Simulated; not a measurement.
DFT, PBE, plane waves, the program's default PAW files, spin-polarised: La(FeGe)2, supercell, atoms displaced (from the phase in space group 139, mp-20527) (Fe4Ge4La2), 10 atoms, spin-polarised from a ferromagnetic start (4 μB on Fe). Basis and mesh were picked for this test and aren't claimed converged.

cell: 6.19, 6.19, 12.38 Å; 141.5, 141.5, 55.6°
distance to the nearest atom: 2.38 to 3.13 Å
task: single point
k mesh: 4×4×4
hamiltonian.xc: pbe
kind of files: paw
scf.occupations.method: fermi_dirac
scf.occupations.width: 0.05 eV
output.forces: true
magnetization.spin_polarized: true
binding of workers (--pin): off
k-point pools (--kpoint-pools): 1
memory maximum (--max-ram): 8GiB
accuracy: medium (default)
basis.precision: auto (default)
basis.xc_grid: 2 (default)
scf.eigensolver.kind: auto (default)
scf.convergence.dr2_threshold: 1e-07 (default)
scf.lower_state_search: light (default)
k-points after symmetry (for each spin): 36
bands at the start: 95
electrons: 142
plane waves at Γ: 3601
cutoff (eV): 420
FFT grid: 40×45×40
symmetry operations: 1

One run each.

All on 4 threads. Base settings, kept where nothing else is said: scf.mixing.algorithm = auto (default), scf.mixing.preconditioner = auto (default) (scf.mixing.beta, scf.mixing.ndim not set). The settings tried:
- scf.mixing.algorithm = broyden, scf.mixing.preconditioner = kerker
- scf.mixing.preconditioner = local_kerker
- scf.mixing.preconditioner = ldos
- scf.mixing.algorithm = anderson, scf.mixing.ndim = 16
- scf.mixing.algorithm = broyden, scf.mixing.beta = 0.3
- scf.mixing.preconditioner = kerker_dos
- scf.mixing.algorithm = anderson
- scf.mixing.algorithm = broyden, scf.mixing.preconditioner = none
- scf.mixing.algorithm = broyden, scf.mixing.beta = 1
- scf.mixing.algorithm = anderson, scf.mixing.ndim = 1
- the base settings
- scf.mixing.preconditioner = resta
- scf.mixing.ndim = 4
- scf.mixing.preconditioner = none
- scf.mixing.algorithm = msr1
- scf.mixing.algorithm = broyden
- scf.mixing.algorithm = broyden, scf.mixing.beta = 0.7
- scf.mixing.algorithm = broyden, scf.mixing.beta = 0.1
- scf.mixing.preconditioner = kerker
- scf.mixing.algorithm = anderson, scf.mixing.ndim = 4

Q: Predict which of these converge in the fewest SCF iterations (all cycles of the run, searches included).

A: Fewest SCF iterations (all cycles of the run, searches included): scf.mixing.preconditioner = ldos (12). Most among those that reach the base run's result: scf.mixing.algorithm = anderson, scf.mixing.ndim = 1 (45). All converged.

```tsv
setting	SCF iterations (all cycles of the run, searches included)	applications of H to a band	end
scf.mixing.preconditioner = ldos	12	163490	converged
scf.mixing.preconditioner = local_kerker	16	203246	converged
the base settings	17	215354	converged
scf.mixing.algorithm = msr1	17	215354	converged
scf.mixing.preconditioner = kerker	17	215354	converged
scf.mixing.preconditioner = kerker_dos	17	213732	converged
scf.mixing.algorithm = broyden, scf.mixing.beta = 0.7	17	233626	converged
scf.mixing.algorithm = anderson, scf.mixing.ndim = 4	17	204891	converged
scf.mixing.algorithm = broyden, scf.mixing.preconditioner = none	18	245796	converged
scf.mixing.algorithm = anderson, scf.mixing.ndim = 16	18	210386	converged
scf.mixing.ndim = 4	18	225816	converged
scf.mixing.algorithm = broyden	19	220582	converged
scf.mixing.algorithm = anderson	19	220803	converged
scf.mixing.algorithm = broyden, scf.mixing.preconditioner = kerker	19	220582	converged
scf.mixing.algorithm = broyden, scf.mixing.beta = 0.3	19	220582	converged
scf.mixing.algorithm = broyden, scf.mixing.beta = 1	20	278080	converged
scf.mixing.preconditioner = none	21	266518	converged
scf.mixing.preconditioner = resta	21	266518	converged
scf.mixing.algorithm = broyden, scf.mixing.beta = 0.1	27	305523	converged
scf.mixing.algorithm = anderson, scf.mixing.ndim = 1	45	357272	converged
```

6 planned settings were not run, for want of time.

Keys are those of the program.
